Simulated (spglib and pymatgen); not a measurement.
**BaCaI₄: one structure**

Given:

```
BaCaI4
1.0
    7.31061     0.00000     0.00000
    0.00000     4.82240     0.00000
   -0.07869     0.00000     8.51631
Ba Ca I
1 1 4
Direct
  0.00000   0.50000   0.50000
  0.00000   0.00000   0.00000
  0.25286   0.00000   0.30703
  0.74714   0.00000   0.69297
  0.23692   0.50000   0.85729
  0.76308   0.50000   0.14271
```

### Question
Reduce this cell to its standard setting and name the space group.

### Answer
Monoclinic, point group 2/m, Pearson symbol mP6; the primitive cell holds 6 atoms. Sites, in one of the equivalent choices of origin:

Space group P2/m (No. 10); a = 7.311 Å, b = 4.822 Å, c = 8.517 Å, α = 90.00°, β = 90.53°, γ = 90.00°

| atom | site | symmetry | x | y | z |
|---|---|---|---|---|---|
| Ba | 1f | 2/m | 0.0000 | 0.5000 | 0.5000 |
| Ca | 1a | 2/m | 0.0000 | 0.0000 | 0.0000 |
| I | 2m | m | 0.2529 | 0.0000 | 0.3070 |
| I | 2n | m | 0.7631 | 0.5000 | 0.1427 |

Structure: Materials Project mp-753575, relaxed with DFT. (spglib and pymatgen; tolerance 0.01 Å.)
